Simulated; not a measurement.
# The gap of K6S2BrF (antiperovskite-derived) (P4/mmm): a ladder of methods and an error budget

The study climbs from cheap functionals to G0W0 on K6S2BrF (antiperovskite-derived) (P4/mmm) and then asks what each convergence step is worth.

Calculated with an electronic-structure code; density functionals, hybrids, G0W0, plane waves, PAW.

**1. The structure**

It takes space group P4/mmm (No. 123, tetragonal). The conventional cell has a = 6.100 Å, b = 6.100 Å, c = 12.199 Å, α = 90.00°, β = 90.00°, γ = 90.00°. Nearest to F lie 12 K at 4.31 Å. Nearest to Br lie 12 K at 4.31 Å. Nearest to S lie 6 K at 3.05 Å. Nearest to K lie 2 S at 3.05 Å. K has 2 S at 3.05 Å nearest. Nearest to K lie 2 S at 3.05 Å. It derives from K3SF. Farther neighbours and most contacts between anions are not listed.

The start is a generated structure, not a measured one. The default PAW set here is soft_2. Its files were made with PBE.

**2. Relaxing the structure**

Gaps follow bond lengths, so the structure is brought to rest first.

This step: DFT, PBEsol-D3(BJ), plane waves, PAW.

Contents of input.yaml:

```yaml
crystal:
  lattice:
    - [6.0996405886, 0.0, 0.0]
    - [0.0, 6.0996405886, 0.0]
    - [0.0, 0.0, 12.1992811772]
  atoms:
    - { symbol: F, position: [0.0, 0.0, 0.0] }
    - { symbol: Br, position: [0.0, 0.0, 0.5] }
    - { symbol: S, position: [0.5, 0.5, 0.25] }
    - { symbol: S, position: [0.5, 0.5, 0.75] }
    - { symbol: K, position: [0.5, 0.5, 0.0] }
    - { symbol: K, position: [0.5, 0.5, 0.5] }
    - { symbol: K, position: [0.5, 0.0, 0.25] }
    - { symbol: K, position: [0.5, 0.0, 0.75] }
    - { symbol: K, position: [0.0, 0.5, 0.25] }
    - { symbol: K, position: [0.0, 0.5, 0.75] }
kpoints:
  mp_grid: { grid: [4, 4, 2] }
hamiltonian:
  xc: pbesol
  dispersion: d3bj
scf:
  occupations: { method: fermi_dirac, width: 0.02 }
relax:
  f_tol: 0.01
  max_steps: 100
  cell: {}
```

The run is started by

```bash
> dft run input.yaml --threads 4 --pin off --max-ram 17510MiB --backend cpu --events-out ev --progress --plain --runs-dir out
```

Numbers of over 12 decimals in the logs are rounded to 6 here.

Output:

```text
Engine: dft, aarch64-unknown-linux-gnu
Pseudopotentials: kind: paw
Pseudopotential: F, paw, valence charge 7, recommended cutoff 420 eV (normal), F.paw
Pseudopotential: Br, paw, valence charge 7, recommended cutoff 420 eV (normal), Br.paw
Pseudopotential: S, paw, valence charge 6, recommended cutoff 420 eV (normal), S.paw
Pseudopotential: K, paw, valence charge 9, recommended cutoff 420 eV (normal), K.paw
Functional definition: PBEsol
  exchange = pbesol_x
  correlation = pbesol_c
Crystal: 10 atoms, lattice volume = 453.882 Å³
Basis set: ecut = 420 eV, 8821 PW (Γ), exchange–correlation on 90×90×180 points (8 copies of the dense FFT grid, shifted against one another)
Bands: 50, of which v1, the nominal top of the filled ones, is band 40 counted from 1 (39 counted from 0)
Symmetry: 16 space group operations
Space group: P4/mmm (ITA 123), of the structure as read, at distance tolerance 7.7e-5 Å
k-points: 12 of 32
Non-local potential: F, projectors of the file, l = 0: 2, l = 1: 2, l = 2: 1
Non-local potential: Br, projectors of the file, l = 0: 2, l = 1: 2, l = 2: 2
Non-local potential: S, projectors of the file, l = 0: 2, l = 1: 2, l = 2: 2
Non-local potential: K, projectors of the file, l = 0: 3, l = 1: 2, l = 2: 2
PAW form: soft (Blöchl's): semilocal exchange-correlation on the pseudo side does not see the compensation charge
PAW frozen core: F, regenerated for the run's functional, and the local potential with it (the file was generated under x = pbe(κ = 0.804, μ = 0.219515), c = pbe(β = 0.066725))
PAW frozen core: Br, regenerated for the run's functional, and the local potential with it (the file was generated under x = pbe(κ = 0.804, μ = 0.219515), c = pbe(β = 0.066725))
PAW frozen core: S, regenerated for the run's functional, and the local potential with it (the file was generated under x = pbe(κ = 0.804, μ = 0.219515), c = pbe(β = 0.066725))
PAW frozen core: K, regenerated for the run's functional, and the local potential with it (the file was generated under x = pbe(κ = 0.804, μ = 0.219515), c = pbe(β = 0.066725))
PAW one-centre angular grid: F, 110 points (default); XC on 64 Gauss nodes
PAW one-centre angular grid: Br, 110 points (default); XC on 64 Gauss nodes
PAW one-centre angular grid: S, 110 points (default); XC on 64 Gauss nodes
PAW one-centre angular grid: K, 110 points (default); XC on 64 Gauss nodes
Initial density: superposition of atomic densities (neutral atoms: chi_scale 0, normalization atom), corrected by the library's trained network
Initial wavefunctions: pseudopotential atomic-orbital guess
Functional: x = pbesol(κ = 0.804, μ = 0.123457), c = pbesol(β = 0.046)
[...]
SCF converged after 6 iterations
Free energy (F): -14414.119194 eV
Harris-Foulkes:  -14414.119194 eV  (|F-HF|=4.91e-11)
Internal energy: -14414.119194 eV  (E = F + TS)
E sigma→0 (E₀):  -14414.119194 eV
Fermi energy:    2.519105 eV
--- Per-component energies (eV) ---
  E_band       = -822.839455
  E_kinetic    = 2079.782059
  E_local      = -5442.636793  (includes V_loc(G=0)·N_el)
  E_nonlocal   = 282.795475
  E_hartree    = 1943.010685
  E_xc         = -1336.180794
  E_vxc        = -1365.588027  (∫ρ·V_xc dr)
  E_paw        = -8135.225569  (= ΣΔE_a)
  E_vpaw       = -263.215365  (= ΣTr[D̂ρ^β])
  E_aug_tail   = 0.001990  (compensation charges beyond the density's cutoff)
  E_ewald      = -3804.950885
  E_disp       = -1.621284  (pairwise vdW)
  E_core_change = 0.905923  (= ΣΔE_core)
  E_smearing   = -0.000000  (= −TS)
  E_closure    = -0.000000  (closes the sum)
  Σ components = -14414.119194   (vs F -14414.119194, Δ=0.00e0)
--- Forces (eV/Å), atoms counted from 1 ---
  atom   1  F     -0.00000000     0.00000000     0.00000000
  atom   2  Br     0.00000000     0.00000000     0.00000000
  atom   3  S      0.00000000     0.00000000     0.00052978
  atom   4  S     -0.00000000     0.00000000    -0.00052978
  atom   5  K     -0.00000000    -0.00000000    -0.00000000
  atom   6  K      0.00000000    -0.00000000     0.00000000
  atom   7  K      0.00000000     0.00000000     0.00129575
  atom   8  K      0.00000000     0.00000000    -0.00129575
  atom   9  K      0.00000000     0.00000000     0.00129575
  atom  10  K     -0.00000000     0.00000000    -0.00129575
  max |Σ_I F_I| component: 9.42e-28 eV/Å
--- Stress (GPa, compression-positive) ---
       -0.029447       0.000000      -0.000000
        0.000000      -0.029447      -0.000000
       -0.000000      -0.000000      -0.036163
  P = ⅓ Tr σ = -0.0317 GPa (-0.317 kbar)
--- Relaxed structure (6 steps of the walk, 6 accepted, 1 SCFs on fresh bases) ---
  F+E_penalty+E_count = -14414.11919362 eV   max|allowed force component| = 1.296e-3 eV/Å   (the final SCF, on the basis selected at the relaxed cell)
  cell:  # Å, volume = 389.8647 Å³
    - [5.797457, 0, 0.0]
    - [0, 5.797457, 0.0]
    - [0.0, 0.0, 11.599487]
  atoms:
    - { symbol: F, position: [0, 0, 0.0] }
    - { symbol: Br, position: [0, 0, 0.500000] }
    - { symbol: S, position: [0.5, 0.5, 0.249778] }
    - { symbol: S, position: [0.5, 0.5, 0.750222] }
    - { symbol: K, position: [0.5, 0.5, 0.0] }
    - { symbol: K, position: [0.5, 0.5, 0.500000] }
    - { symbol: K, position: [0.5, 0, 0.246634] }
    - { symbol: K, position: [0.5, 0, 0.753366] }
    - { symbol: K, position: [0, 0.5, 0.246634] }
    - { symbol: K, position: [0, 0.5, 0.753366] }
```

Run time: 22 s. Hardware: 4 threads of Arm Neoverse V2, shared host; peak memory 0.99 GiB; 82 s of CPU time.

Step by step:

```tsv
step	energy less that of the first step (eV)	largest force component (eV/Å)	pressure (GPa)	volume (Å³)
1	0.0000	0.0156	-1.63	453.88
2	-0.2199	0.0069	-1.17	429.45
3	-0.3726	0.0147	0.43	379.12
4	-0.3842	0.0293	-0.07	391.70
5	-0.3848	0.0399	-0.01	390.12
6	-0.3852	0.0012	0.00	389.86
7*	-0.3795	0.0013	-0.03	389.86
```

Relaxation steps marked * repeat the geometry before them on a plane-wave basis chosen anew for their cell, so energy and pressure can jump there.

The run keeps the 16 symmetry operations that it works with, so distortions that break them were not tested.

```tsv
conventional cell, symmetrised	before	after	change
a (Å)	6.100	5.797	-5.0 %
b (Å)	6.100	5.797	-5.0 %
c (Å)	12.199	11.599	-4.9 %
volume (Å³/atom)	45.39	38.99	-14.1 %
```

The atoms that moved most (Å, as changes of fractional coordinates times the final cell):

```tsv
atom	dx	dy	dz	length
K8	0.000	0.000	0.039	0.039
K10	0.000	0.000	0.039	0.039
K7	0.000	0.000	-0.039	0.039
K9	0.000	0.000	-0.039	0.039
```

The relaxed structure:

```cif
data_structure
_symmetry_space_group_name_H-M 'P 1'
_symmetry_Int_Tables_number 1
_cell_length_a 5.7975
_cell_length_b 5.7975
_cell_length_c 11.5995
_cell_angle_alpha 90.000
_cell_angle_beta 90.000
_cell_angle_gamma 90.000
_cell_volume 389.86
loop_
_atom_site_label
_atom_site_type_symbol
_atom_site_fract_x
_atom_site_fract_y
_atom_site_fract_z
_atom_site_occupancy
F1 F 0.00000 0.00000 0.00000 1
Br2 Br 0.00000 0.00000 0.50000 1
S3 S 0.50000 0.50000 0.24978 1
S4 S 0.50000 0.50000 0.75022 1
K5 K 0.50000 0.50000 0.00000 1
K6 K 0.50000 0.50000 0.50000 1
K7 K 0.50000 0.00000 0.24663 1
K8 K 0.50000 0.00000 0.75337 1
K9 K 0.00000 0.50000 0.24663 1
K10 K 0.00000 0.50000 0.75337 1
```

**3. PBEsol bands**

Levels along a band path, at the cheap level, show where the edges lie and whether the meshes to come will hold them.

This step: DFT, PBEsol, plane waves, PAW.

Contents of input.yaml:

```yaml
crystal:
  lattice:
    - [5.7974571385, 0.0, 0.0]
    - [0.0, 5.7974571385, 0.0]
    - [0.0, 0.0, 11.5994874173]
  atoms:
    - { symbol: F, position: [0.0, 0.0, 0.0] }
    - { symbol: Br, position: [0.0, 0.0, 0.5] }
    - { symbol: S, position: [0.5, 0.5, 0.249777502] }
    - { symbol: S, position: [0.5, 0.5, 0.750222498] }
    - { symbol: K, position: [0.5, 0.5, 0.0] }
    - { symbol: K, position: [0.5, 0.5, 0.5] }
    - { symbol: K, position: [0.5, 0.0, 0.246634273] }
    - { symbol: K, position: [0.5, 0.0, 0.753365727] }
    - { symbol: K, position: [0.0, 0.5, 0.246634273] }
    - { symbol: K, position: [0.0, 0.5, 0.753365727] }
kpoints:
  mp_grid: { grid: [4, 4, 2] }
  band_path:
    path:
      - [[0.0, 0.0, 0.0], [0.0, 0.5, 0.0], [0.5, 0.5, 0.0], [0.0, 0.0, 0.0], [0.0, 0.0, 0.5], [0.0, 0.5, 0.5], [0.5, 0.5, 0.5], [0.0, 0.0, 0.5]]
      - [[0.0, 0.5, 0.0], [0.0, 0.5, 0.5]]
      - [[0.5, 0.5, 0.0], [0.5, 0.5, 0.5]]
    npoints: 10
hamiltonian:
  xc: pbesol
scf:
  occupations: { method: fermi_dirac, width: 0.02 }
  n_extra_bands: 7
output:
  eigenvalues: true
  forces: true
  stress: true
  write_density: true
  write_potential: true
  elf: true
  volumetric_format: npy
```

Output:

```text
[...]
Crystal: 10 atoms, lattice volume = 389.865 Å³
Basis set: ecut = 420 eV, 7595 PW (Γ), exchange–correlation on 80×80×160 points (8 copies of the dense FFT grid, shifted against one another)
Bands: 47, of which v1, the nominal top of the filled ones, is band 40 counted from 1 (39 counted from 0)
Symmetry: 16 space group operations
[...]
k-points: 12 of 32
[...]
SCF iter   1: F=—  HF=-14412.531385 eV  |F-HF|=—  |Δ(HF+E_count)|=         —  Δρ=4.68e-3  dr2=1.32e-1  ethr=1.77e-3  ⟨swp⟩=9.3  Hψ=2483  notcnv=0  defer=2
[...]
SCF iter   8: F=-14412.497910 eV  HF=-14412.497910 eV  |F-HF|=6.53e-8  |Δ(HF+E_count)|=   5.44e-7  Δρ=2.49e-6  dr2=3.58e-8  ethr=1.25e-10  ⟨swp⟩=20.9  Hψ=4396  notcnv=0
SCF 1 converged in 8 iterations: F = -14412.497910 eV  dr2 = 3.58e-8
[...]
NSCF: frozen V_eff on 93 k-points
SCF converged after 8 iterations
Free energy (F): -14412.497910 eV
[...]
Internal energy: -14412.497910 eV  (E = F + TS)
E sigma→0 (E₀):  -14412.497910 eV
Fermi energy:    2.519189 eV
[...]
--- Forces (eV/Å), atoms counted from 1 ---
  atom   1  F     -0.00000000    -0.00000000     0.00000000
  atom   2  Br    -0.00000000     0.00000000     0.00000000
  atom   3  S      0.00000000     0.00000000    -0.00793146
  atom   4  S      0.00000000     0.00000000     0.00793146
  atom   5  K      0.00000000     0.00000000     0.00000000
  atom   6  K      0.00000000     0.00000000     0.00000000
  atom   7  K     -0.00000000     0.00000000    -0.00406430
  atom   8  K      0.00000000     0.00000000     0.00406430
  atom   9  K      0.00000000     0.00000000    -0.00406430
  atom  10  K      0.00000000     0.00000000     0.00406430
  max |Σ_I F_I| component: 3.13e-29 eV/Å
--- Stress (GPa, compression-positive) ---
        0.673301       0.000000       0.000000
        0.000000       0.673301       0.000000
        0.000000       0.000000       0.659938
  P = ⅓ Tr σ = 0.6688 GPa (6.688 kbar)
--- Band table (eV; the first three rows and the last of 12) ---
  k-point 0: bands = [... 36 lower, 1.4927, 1.5944, 1.5965, 1.5965, 3.4148, 4.8762, 5.1613, 5.7129, ... 3 higher]
  k-point 1: bands = [... 36 lower, 1.5376, 1.5376, 1.5495, 1.5495, 3.8492, 4.0241, 5.5782, 5.8313, ... 3 higher]
  k-point 2: bands = [... 36 lower, 1.1206, 1.4550, 1.5426, 1.5435, 3.9345, 5.1190, 5.4714, 5.8177, ... 3 higher]
  k-point 11: bands = [... 36 lower, 0.7372, 0.7372, 0.9840, 0.9901, 5.6946, 5.8361, 6.1531, 6.1531, ... 3 higher]
```

The job ended after 11 s (4 threads; peak memory 1.3 GiB; 43 s of CPU time).

Reading the cycles: dr2 is the Hartree energy of the density residual (eV), the measure of convergence; HF is the Harris–Foulkes estimate of the energy, which meets the free energy F at convergence.

Numbers from this step:

```
pressure             : 0.6688 GPa
filled bands         : 40
gap                  : 1.818 eV
valence top at       : Γ
conduction bottom at : Γ
least direct gap     : 1.818 eV
```

The gap is direct, at Γ.

Electronic bands along the path, in eV, zero at the top of the highest nominally filled band:

```tsv
point	band 37	band 38	band 39	band 40	band 41	band 42	band 43	band 44
Γ	-0.10	0.00	0.00	0.00	1.82	3.28	3.56	4.12
halfway	-0.48	-0.14	-0.05	-0.05	2.34	3.52	3.87	4.22
X	-0.80	-0.18	-0.11	-0.10	3.28	3.52	3.90	4.63
halfway	-0.82	-0.61	-0.49	-0.14	3.53	3.85	4.17	4.77
M	-0.98	-0.80	-0.80	-0.18	3.90	4.55	4.58	4.58
halfway	-0.53	-0.51	-0.45	-0.10	2.75	3.78	4.18	4.49
Γ	-0.10	0.00	0.00	0.00	1.82	3.28	3.56	4.12
halfway	-0.09	-0.09	-0.02	-0.02	1.96	2.85	3.87	4.17
Z	-0.06	-0.06	-0.05	-0.05	2.25	2.43	3.98	4.23
halfway	-0.46	-0.44	-0.10	-0.10	2.72	2.77	4.27	4.43
R	-0.51	-0.48	-0.14	-0.14	3.44	3.62	3.63	4.17
halfway	-0.58	-0.57	-0.55	-0.51	3.73	3.83	3.99	4.39
A	-0.86	-0.86	-0.61	-0.61	4.10	4.24	4.56	4.56
halfway	-0.52	-0.50	-0.50	-0.50	3.10	3.11	4.54	4.70
Z	-0.06	-0.06	-0.05	-0.05	2.25	2.43	3.98	4.23
jump to X	-0.80	-0.18	-0.11	-0.10	3.28	3.52	3.90	4.63
halfway	-0.72	-0.23	-0.17	-0.12	3.34	3.57	3.78	4.33
R	-0.51	-0.48	-0.14	-0.14	3.44	3.62	3.63	4.17
jump to M	-0.98	-0.80	-0.80	-0.18	3.90	4.55	4.58	4.58
halfway	-0.88	-0.82	-0.82	-0.31	3.97	4.46	4.57	4.57
A	-0.86	-0.86	-0.61	-0.61	4.10	4.24	4.56	4.56
```

Valence density in the ac plane at fractional y = 0.000, with atoms of F and Br and K within 0.2 Å of it. It is the smooth field of the valence electrons, not physical close to the nuclei.

Ten steps, logarithmic in the rise over the least value, from '_' (0 e/Å³) to '@' (11 e/Å³), each cell a mean:
```
@@##--..__________________::++%%
==--..____________________..::==
..____________________________..
____________..----::..__________
__________::==******--..________
________..--**##%%##++::________
__________--++####**==..________
__________..--======::__________
....__________....____________..
----::..__________________..::--
++++==::..______________..--==++
--====--..______________::==++==
==++==::..______________::--++==
====--..________________..::--==
::::..____________________....::
____________..::::::..__________
__________::==****++--..________
__________--**######++::________
__________--**######==..________
__________..--++++==::__________
______________......____________
::..________________________....
**++::..__________________..--**
@@%%==..__________________::**@@
```
Columns run along a (5.8 Å), rows up along c (11.6 Å). Atoms in or near the plane, at fractional coordinates: F at (0.00, 0.00), Br at (0.00, 0.50), K at (0.50, 0.25), K at (0.50, 0.75).

ELF in the ac plane at fractional y = 0.000, with atoms of F and Br and K within 0.2 Å of it. It is the smooth field of the valence electrons, not physical close to the nuclei.

Ten even steps from '0' (0.00) to '9' (0.87), each cell a mean:
```
8974200000013688
8753100000001467
4320000110000123
1000015776300001
0000169999840000
0000389879961000
0000279999950000
3210037998510013
7652001232001367
9986300000015799
7998630000157998
0499741000268981
2699741000258993
9998520000037899
8875100000003688
5531003565200145
1100058999720001
0000289889961000
0000289989951000
0000048999620000
2100002453100012
5531000000000245
9864100000002578
6885200000013698
```
Columns run along a (5.8 Å), rows up along c (11.6 Å). Atoms in or near the plane, at fractional coordinates: F at (0.00, 0.00), Br at (0.00, 0.50), K at (0.50, 0.25), K at (0.50, 0.75).

**4. PBEsol+SOC**

Spin-orbit coupling can split or shift the edges; a non-collinear run measures by how much.

This step: DFT, PBEsol with spin-orbit coupling, plane waves, PAW.

input.yaml, the sections that differ from step 3:

```yaml
kpoints:
  mp_grid: { grid: [4, 4, 2] }
  band_path:
    path:
      - [0.0, 0.0, 0.0]
      - [0.0, 0.5, 0.0]
      - [0.5, 0.5, 0.0]
      - [0.0, 0.0, 0.5]
      - [0.0, 0.5, 0.5]
      - [0.5, 0.5, 0.5]
    npoints: 1
scf:
  occupations: { method: fixed }
  n_extra_bands: 14
magnetization:
  noncollinear: true
  spin_orbit: true
# crystal, hamiltonian, output: as in step 3
```

Output:

```text
[...]
non-collinear run that drives no moment, with spin-orbit: no starting moment large enough to seed its density (crystal.atoms[].spin), no starting occupations that ask for one, no magnetisation constraint and no magnetic field, so the semilocal B_xc is pinned to zero
Crystal: 10 atoms, lattice volume = 389.865 Å³
[...]
k-point 0: bands = [... 76 lower, 1.6163, 1.6163, 1.6178, 1.6178, 3.4142, 3.4142, 4.8755, 4.8755, ... 10 higher]
  k-point 1: bands = [... 76 lower, 1.5564, 1.5564, 1.5701, 1.5701, 3.8482, 3.8482, 4.0243, 4.0243, ... 10 higher]
  k-point 2: bands = [... 76 lower, 1.5250, 1.5250, 1.5628, 1.5628, 3.9340, 3.9340, 5.1183, 5.1183, ... 10 higher]
  k-point 11: bands = [... 76 lower, 0.9862, 0.9862, 0.9920, 0.9920, 5.6937, 5.6937, 5.8357, 5.8357, ... 10 higher]
[key lines of the parts left out:]
SCF converged after 11 iterations
Magnetization: |M| = 0.0000 μB,  M = (+0.0000, +0.0000, +0.0000) μB
Free energy (F): -14413.001220 eV
Fermi energy:    1.617815 eV
P = ⅓ Tr σ = 0.6695 GPa (6.695 kbar)
```

The job ended after 45 s (4 threads; peak memory 2.3 GiB).

Numbers from this step:

```yaml
pressure: 0.6695 GPa
gap: 1.796 eV
valence_top_at: Γ
conduction_bottom_at: Γ
least_direct_gap: 1.796 eV
```

The gap stands −0.02 eV against PBEsol.

**5. r2SCAN**

The meta-GGA depends on the orbitals through the kinetic-energy density, which usually opens the gap somewhat.

This step: DFT, r2SCAN, plane waves, PAW.

input.yaml: that of step 4 with these lines changed.

```diff
@@ -28,9 +28,6 @@
 hamiltonian:
-  xc: pbesol
+  xc: r2scan
 scf:
   occupations: { method: fixed }
-  n_extra_bands: 14
-magnetization:
-  noncollinear: true
-  spin_orbit: true
+  n_extra_bands: 7
 output:
```

Output:

```text
[...]
Crystal: 10 atoms, lattice volume = 389.865 Å³
Basis set: ecut = 500 eV, 9895 PW (Γ), exchange–correlation on 180×180×360 points (64 copies of the dense FFT grid, shifted against one another)
Bands: 47, of which v1, the nominal top of the filled ones, is band 40 counted from 1 (39 counted from 0)
Symmetry: 16 space group operations
[...]
k-points: 12 of 32
[...]
k-point 0: bands = [... 36 lower, 1.3706, 1.4669, 1.4690, 1.4690, 3.6860, 5.1037, 5.4548, 5.9462, ... 3 higher]
  k-point 1: bands = [... 36 lower, 1.4132, 1.4132, 1.4247, 1.4247, 4.1519, 4.2301, 5.8036, 6.0702, ... 3 higher]
  k-point 2: bands = [... 36 lower, 1.0200, 1.3336, 1.4179, 1.4188, 4.1888, 5.3597, 5.7688, 6.0519, ... 3 higher]
  k-point 11: bands = [... 36 lower, 0.5938, 0.5938, 0.8824, 0.8890, 5.9993, 6.0503, 6.3643, 6.3643, ... 3 higher]
[key lines of the parts left out:]
SCF converged after 8 iterations
Free energy (F): -14680.285209 eV
Fermi energy:    1.469009 eV
P = ⅓ Tr σ = 1.1463 GPa (11.463 kbar)
```

Run time: 11 s. Hardware: 4 threads; peak memory 1.6 GiB.

This step gave:

```
pressure             : 1.146 GPa
gap                  : 2.217 eV
valence top at       : Γ
conduction bottom at : Γ
least direct gap     : 2.217 eV
```

The gap stands +0.40 eV against PBEsol.

(Continued in part 2 of 2.)

[Paths, hosts, dates, memory and timing lines, banners, echoed tables and standing remarks are left out of the program output.]

[Logs are printed without paths, hosts, clocks, repeated set-up lines and the standing remarks that a program may print on its own settings, such as how far it seeks lower states.]

[Runs of the session that timed out or met a known fault of the program may be left out.]

[Cells called generated may have been cut or substituted from an entry of the Crystallography Open Database or the Materials Project.]

[Hosts, paths, dates, database ids (printed as entryN), source tags and the programs' standing remarks are cut or masked in the printed files.]
